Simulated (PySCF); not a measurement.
Stepwise substitution at one centre (Sn Br-C2H5). Isolated molecules, 0 K electronic values unless said otherwise. One relaxed conformer stands for each flexible species; it need not be the lowest. Strings in code marks are SMILES.

Quantity: redistribution energy (mixed species minus the weighted end members), in kcal/mol.

Case: 1 of 4 Br replaced by C2H5: `C[CH2][Sn]([Br])([Br])[Br]` (C–C–Sn–Br torsion 60°). The other species in the difference include `[Br][Sn]([Br])([Br])[Br]` (neutral, multiplicity 1). Geometry of `C[CH2][Sn]([Br])([Br])[Br]` (neutral, multiplicity 1, Å):

```xyz
11

C     -1.5317     0.2220     0.2988
C     -0.4458    -0.7820    -0.0690
Sn     1.4996     0.1684    -0.2214
Br     2.1116     1.2341     1.9675
Br     1.4349     1.9889    -1.9489
Br     3.3229    -1.4348    -0.8455
H     -1.3331     0.6977     1.2717
H     -2.5097    -0.2831     0.3685
H     -1.6217     1.0185    -0.4562
H     -0.6091    -1.2550    -1.0491
H     -0.3180    -1.5748     0.6836
```

Q: Estimate the redistribution energy (mixed species minus the weighted end members) that B3LYP-D3(BJ)/def2-TZVP // B3LYP-D3(BJ)/def2-SVP (PySCF) returns for this input.

A: -9.13 kcal/mol.
